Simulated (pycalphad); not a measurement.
An equivalent pycalphad script:

```python
from pycalphad import Database, equilibrium, calculate, variables as v
import numpy as np
db = Database('COST507.tdb')
comps = ['MG', 'AL', 'MN', 'VA']
phases = ['AL11MN4', 'AL12MN', 'AL4MN', 'AL6MN', 'AL8MN5_D810', 'ALMGMN_T', 'ALMG_BETA', 'ALMG_EPS', 'ALMG_GAMMA', 'BCC_A2', 'CBCC_A12', 'CUB_A13', 'FCC_A1', 'HCP_A3', 'LIQUID']
eq = equilibrium(db, comps, phases, {v.X('AL'): 0.0117, v.X('MN'): 0.0036, v.T: np.arange(1650, 349, -40), v.P: 101325, v.N: 1}, output=['HM', 'SM'])
```

CALPHAD calculation (pycalphad, COST 507 light-alloy database (1999)), 1 atm. No gas phase is included, though pure Mg would boil below 1650 K. The database dates from 1999; later assessments differ in places, in temperatures and in the compounds included. Phase fractions are per mole of atoms. Diffusion is slow at the low end, where real alloys seldom reach equilibrium.

Results at three of the temperatures:

```
T = 1450.00 K, P = 101325 Pa, N = 1 mol of atoms
G = -85148 J/mol, H = 44301 J/mol, S = 89.28 J/(mol K)  (SER reference)
chemical potentials (J/mol): Mg -84530, Al -128046, Mn -114759
phase             fraction      x(Mg)      x(Al)      x(Mn)
LIQUID              1.0000     0.9847     0.0117     0.0036
```

```
T = 1170.00 K, P = 101325 Pa, N = 1 mol of atoms
G = -61145 J/mol, H = 34694 J/mol, S = 81.91 J/(mol K)  (SER reference)
chemical potentials (J/mol): Mg -60644, Al -97817, Mn -78869
phase             fraction      x(Mg)      x(Al)      x(Mn)
LIQUID              1.0000     0.9847     0.0117     0.0036
```

```
T = 850.00 K, P = 101325 Pa, N = 1 mol of atoms
G = -37165 J/mol, H = 15447 J/mol, S = 61.90 J/(mol K)  (SER reference)
chemical potentials (J/mol): Mg -36857, Al -58170, Mn -53202
phase             fraction      x(Mg)      x(Al)      x(Mn)
HCP_A3              0.9951     0.9895     0.0097   0.000743
CUB_A13             0.0049    0.00017     0.4154     0.5844
```

Changes of the phase set, refined by bisection:

```json
[
 {"T (K)": "953.5", "phases above": "LIQUID", "phases below": "CUB_A13 + LIQUID"},
 {"T (K)": "916.8", "phases above": "CUB_A13 + LIQUID", "phases below": "CUB_A13 + HCP_A3 + LIQUID"},
 {"T (K)": "903.6", "phases above": "CUB_A13 + HCP_A3 + LIQUID", "phases below": "CUB_A13 + HCP_A3"},
 {"T (K)": "842.9", "phases above": "CUB_A13 + HCP_A3", "phases below": "AL8MN5_D810 + CUB_A13 + HCP_A3"},
 {"T (K)": "829.5", "phases above": "AL8MN5_D810 + CUB_A13 + HCP_A3", "phases below": "AL8MN5_D810 + HCP_A3"},
 {"T (K)": "590.0", "phases above": "AL8MN5_D810 + HCP_A3", "phases below": "AL11MN4 + AL8MN5_D810 + HCP_A3"},
 {"T (K)": "495.7", "phases above": "AL11MN4 + AL8MN5_D810 + HCP_A3", "phases below": "AL11MN4 + HCP_A3"}
]
```

Database names, with the compositions (at.%) that they take in these runs: AL8MN5_D810: Al 50-59 Mn 41-50; AL11MN4: Al 73 Mn 27. HCP_A3 is hcp; CUB_A13 is β-Mn.
